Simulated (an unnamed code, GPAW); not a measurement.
A GPAW input for a self-consistent single point of AlAu₂ (P1, 3 atoms in the cell) (DFT LDA (Perdew-Wang 92), plane waves, GPAW PAW datasets LDA (gpaw-data 1.0.1)):

```python
from ase import Atoms
from ase.units import GPa
from gpaw import GPAW

atoms = Atoms(['Al', 'Au', 'Au'],
              cell=[[-1.671515, 1.671515, 4.399075],
                    [1.671515, -1.671515, 4.399075],
                    [1.671515, 1.671515, -4.399075]],
              scaled_positions=[[0.013309, 0.006815, 0.014823],
                                [0.661234, 0.675392, 0.025234],
                                [0.325456, 0.317793, -0.040058]],
              pbc=True)

calc = GPAW(mode={'name': 'pw', 'ecut': 550},
            xc='LDA',
            kpts={'size': (6, 6, 8), 'gamma': True},
            occupations={'name': 'methfessel-paxton', 'width': 0.1, 'order': 0},
            nbands=-7,
            convergence={'density': 1e-05, 'energy': 1e-05},
            symmetry={'symmorphic': False, 'tolerance': 0.0005},
            maxiter=150)

atoms.calc = calc

energy = atoms.get_potential_energy()
print('Energy (eV):', round(energy, 6))
forces = atoms.get_forces()
print('Forces (eV/Ang):')
print(forces.round(5))
stress = atoms.get_stress()
print('Stress (GPa, Voigt):', (stress / GPa).round(4))
```

Question: Translate this input to the unnamed code.

Answer: This is the input that was run; spellings and numerical settings could be chosen otherwise.

Input for the unnamed code:
```yaml
crystal:
  lattice:
    - [-1.671515, 1.671515, 4.399075]
    - [1.671515, -1.671515, 4.399075]
    - [1.671515, 1.671515, -4.399075]
  atoms:
    - { symbol: Al, position: [0.013309, 0.006815, 0.014823] }
    - { symbol: Au, position: [0.661234, 0.675392, 0.025234] }
    - { symbol: Au, position: [0.325456, 0.317793, -0.040058] }
basis:
  ecutwfc: 420.0
kpoints:
  mp_grid:
    grid: [6, 6, 8]
hamiltonian:
  xc: lda
  pseudopotentials:
    paw: { folder: ./paw }
    kind: paw
scf:
  occupations:
    method: gaussian
    width: 0.1
output:
  forces: true
  eigenvalues: true
  stress: true
```

Basis settings and potentials, where a program has them, do not carry over. This input uses DFT, LDA (PW92), plane waves, PAW files made with PBE. LDA parametrisations can differ slightly between programs.

The starting cell comes from a database of computed structures (which also holds hypothetical and non-ambient phases and stackings), without a prior relaxation at this level. Its atoms were displaced at random from the sites of space group no. 139.
